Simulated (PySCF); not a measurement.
Gas-phase reaction: SiN + SiH₃ + 3 F₂ ⇌ SiF₄.NH₃ + SiF₂

Method: PySCF energies (xtb for GFN2) plus ideal-gas RRHO corrections (1 bar). † marks an energy on the PBE0/def2-TZVP geometry and frequencies; other levels use their own. Open shells (unrestricted): SiN (multiplicity 2), SiH₃ (multiplicity 2); the rest are closed-shell singlets. GFN2 has no spin-polarisation term. Adducts (SiF₄.NH₃) have no counterpoise correction, and HF, PBE, BLYP, B3LYP and PBE0 lack dispersion. SiF₄.NH₃: computed as isolated molecules; such fragments, hydroxides, amides, oligomers or adducts are transient or little studied in the gas. The harmonic model lacks anharmonicity and excited electronic states, which grow with temperature; levels with a mode under 35 cm⁻¹ are left out. Internal rotation in SiF₄.NH₃ is treated as a harmonic vibration of one conformer, which makes the entropy rough.

| level | ΔE electronic, kJ | ΔH°(298 K), kJ | ΔS°(298 K), J/K | ΔG°(1600 K), kJ |
|---|---|---|---|---|
| GFN2-xTB | -2437 | -2386 | -422 | -1724 |
| M06-2X/def2-TZVP† | -3108 | -3054 | -442 | -2361 |
| PBE/def2-TZVP† | -2848 | -2794 | -442 | -2101 |
| PBE0/def2-QZVP† | -3002 | -2947 | -442 | -2254 |
| PBE0/def2-SVP† | -2903 | -2848 | -442 | -2156 |
| PBE0/def2-TZVP | -2980 | -2925 | -442 | -2232 |
| r2SCAN/def2-TZVP† | -2983 | -2928 | -442 | -2235 |
| LDA/def2-TZVP† | -3067 | -3013 | -442 | -2320 |
| ωB97M-V/def2-TZVP† | -3044 | -2989 | -442 | -2296 |
| ωB97X-V/def2-TZVP† | -3020 | -2965 | -442 | -2272 |
ΔH° is lowest at M06-2X/def2-TZVP† and highest at GFN2-xTB. No reference value is set beside these.
